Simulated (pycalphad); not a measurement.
All values are pycalphad results on the COST 507 light-alloy database (1999) (1 atm), not direct measurements. No gas phase is included, though pure Al would boil below 2777 °C. These are 1990s assessments: newer ones move some temperatures and phases. Phase fractions are per mole of atoms.

Problem. Give the equilibrium state of Al-86.8W (at.%) at 1427 °C.

Solution. 
```
T = 1700.00 K, P = 101325 Pa, N = 1 mol of atoms
G = -97866 J/mol, H = 37987 J/mol, S = 79.91 J/(mol K)  (SER reference)
chemical potentials (J/mol): Al -103594, W -96995
phase             fraction      x(Al)       x(W)
BCC_A2              0.9945     0.1290     0.8710
AL2W                0.0055     0.6667     0.3333
```

Problem. Give the equilibrium state of Al-86.8W (at.%) at 2777 °C.

Solution. bcc, fraction 0.831, with 95.5 W at.%; liquid, fraction 0.169, with 44.3 W at.%.

Database names, with the compositions (at.%) that they take in these runs: AL2W: Al 67 W 33. BCC_A2 is bcc.
